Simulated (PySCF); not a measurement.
Gas-phase reaction: C₄H₈ (cyclic) + 4 N = 2 CH₂NH + 2 HCN

Computed with PySCF and rigid-rotor harmonic-oscillator thermochemistry at 1 bar. † marks an energy on the PBE0/def2-TZVP geometry and frequencies; other levels use their own. MP2 freezes the core. 6-31G* has spherical d functions here. Open shells (unrestricted): N (multiplicity 4); the rest are closed-shell singlets. B3LYP is the form with VWN-RPA correlation. CH₂NH: computed as isolated molecules; such fragments, hydroxides, amides, oligomers or adducts are transient or little studied in the gas. MP2 isn't extrapolated to the basis-set limit; its ΔH°(298 K) is -1342.9 kJ in def2-SVP and -1457.7 kJ in def2-TZVPP. The harmonic model lacks anharmonicity and excited electronic states, which grow with temperature; levels with a mode under 35 cm⁻¹ are left out.

ΔH° and ΔS° at 298 K: B3LYP/def2-TZVP† -1526 kJ, -20 J/K; HF/6-31G* -430 kJ, -21 J/K; MP2/def2-SVP† -1343 kJ, -20 J/K; PBE/def2-SVP -1590 kJ, -20 J/K.

Problem. With the heat capacities included, give log10 K (1 bar) at 600, 800, 1400, 1800, 2500 K from B3LYP/def2-TZVP†, HF/6-31G*, MP2/def2-SVP†, PBE/def2-SVP.

Solution. 
| T (K) | B3LYP/def2-TZVP† | HF/6-31G* | MP2/def2-SVP† | PBE/def2-SVP |
|---|---|---|---|---|
| 600 | 131.7 | 36.2 | 115.7 | 137.3 |
| 800 | 98.3 | 26.7 | 86.3 | 102.5 |
| 1400 | 55.1 | 14.2 | 48.3 | 57.5 |
| 1800 | 42.2 | 10.3 | 36.8 | 44.0 |
| 2500 | 29.4 | 6.4 | 25.5 | 30.7 |
